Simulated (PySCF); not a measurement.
Computed properties of C₄H₆ClF, SMILES C=C(Cl)[C@H](C)F

C4H6ClF, SMILES C=C(Cl)[C@H](C)F. The structure is a stationary point at ωB97X-D3(BJ)/def2-SVP. The structure was generated by enumeration; whether it is a known compound was not checked. One conformer was computed; it need not be the lowest. All values are computed for the isolated molecule unless a solvent is named; none is compared with measurement here.

**Structure.** All 30 harmonic modes at ωB97X-D3(BJ)/def2-SVP (PySCF) are real, so it is a minimum. With heavy atoms numbered as in [CH2:1]=[C:2]([Cl:3])[C@H:4]([CH3:5])[F:6], the shortest bond between them is C1–C2 at 1.329 Å and the longest C2–Cl3 at 1.741 Å.

**Vibrations.** The strongest infrared lines (harmonic, unscaled, degenerate partners summed) lie at 1132 cm⁻¹ (57 km/mol, C 57 %, H 37 %), 1148 cm⁻¹ (56 km/mol, C 59 %, H 30 %, F 10 %), 944 cm⁻¹ (40 km/mol, H 73 %, C 27 %). The softest mode is at 80 cm⁻¹ and the zero-point energy is 58.3 kcal/mol.

**Electronic structure.** PBE0/def2-TZVP (PySCF) places the frontier levels at -7.53 and -0.27 eV, a gap of 7.26 eV, and gives a dipole moment of 0.59 D and a mean polarisability of 61.1 bohr³. PBE/def2-TZVP (PySCF) at the same geometry gives -6.36 and -1.26 eV, so its gap is 2.16 eV narrower. An orbital gap is neither the optical nor the fundamental gap.

**Excitations.** TDDFT-B3LYP/def2-SVPD (PySCF) has S1 at 6.38 eV (194 nm, f = 0.000, dark); the most intense of the 10 singlets computed lies at 6.61 eV (f = 0.25). T1 (TDA) is at 4.22 eV. TDDFT-PBE/def2-SVPD (PySCF) puts S1 at 6.11 eV. No vertical singlet excitation falls in the visible range (under 3.1 eV).

**NMR.** GIAO shifts at B3LYP/pcSseg-1 (PySCF) (non-relativistic, atoms alike by connectivity averaged): ¹³C from 24.9 to 159.3 ppm against TMS; ¹H from 1.8 to 6.0 ppm against TMS; ¹⁹F at -203.8 ppm against CFCl3. Without spin–orbit terms, shifts of atoms bonded to Cl or Br come out too high.

**Solvation.** SMD-ωB97X/def2-SVP (PySCF) gives 0.5 kcal/mol in water, -3.1 kcal/mol in 1-octanol, -3.8 kcal/mol in diethylether (1 M in both phases, gas-phase geometry); of these solvents diethylether holds the molecule best.
